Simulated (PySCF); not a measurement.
Gas-phase reaction: 2 (CH₃)₃SiCl ⇌ 2 SiCl + 3 C₂H₆

Method: PySCF energies plus ideal-gas RRHO corrections (1 bar). † marks an energy on the PBE0/def2-TZVP geometry and frequencies; other levels use their own. CCSD(T) freezes the core. 6-31G* has spherical d functions here. Open shells (unrestricted): SiCl (multiplicity 2, electronic degeneracy 4); the rest are closed-shell singlets. Spin-orbit splitting is ignored; it lowers the true energy and changes the entropy of SiCl. B3LYP is the form with VWN-RPA correlation. CCSD(T) isn't extrapolated to the basis-set limit. The harmonic model lacks anharmonicity and excited electronic states, which grow with temperature; levels with a mode under 35 cm⁻¹ are left out. Internal rotation in (CH₃)₃SiCl, C₂H₆ is treated as a harmonic vibration of one conformer, which makes the entropy rough.

ΔH° and ΔS° at 298 K: B3LYP/6-31G* 615 kJ, 436 J/K; B3LYP/def2-TZVP† 649 kJ, 436 J/K; BLYP/def2-TZVP† 602 kJ, 436 J/K; CCSD(T)/def2-SVP† 642 kJ, 436 J/K; HF/6-31G* 564 kJ, 444 J/K.

Problem. With the heat capacities included, give log10 K (1 bar) at 800, 1200, 1600, 1800, 2000 K from B3LYP/6-31G*, B3LYP/def2-TZVP†, BLYP/def2-TZVP†, CCSD(T)/def2-SVP†, HF/6-31G*.

Solution. 
```json
[
 {"T (K)": "800", "B3LYP/6-31G*": "-18.4", "B3LYP/def2-TZVP†": "-20.6", "BLYP/def2-TZVP†": "-17.6", "CCSD(T)/def2-SVP†": "-20.2", "HF/6-31G*": "-14.5"},
 {"T (K)": "1200", "B3LYP/6-31G*": "-5.8", "B3LYP/def2-TZVP†": "-7.3", "BLYP/def2-TZVP†": "-5.3", "CCSD(T)/def2-SVP†": "-7.0", "HF/6-31G*": "-3.0"},
 {"T (K)": "1600", "B3LYP/6-31G*": "0.3", "B3LYP/def2-TZVP†": "-0.9", "BLYP/def2-TZVP†": "0.6", "CCSD(T)/def2-SVP†": "-0.7", "HF/6-31G*": "2.5"},
 {"T (K)": "1800", "B3LYP/6-31G*": "2.3", "B3LYP/def2-TZVP†": "1.2", "BLYP/def2-TZVP†": "2.6", "CCSD(T)/def2-SVP†": "1.4", "HF/6-31G*": "4.3"},
 {"T (K)": "2000", "B3LYP/6-31G*": "3.8", "B3LYP/def2-TZVP†": "2.9", "BLYP/def2-TZVP†": "4.1", "CCSD(T)/def2-SVP†": "3.0", "HF/6-31G*": "5.7"}
]
```
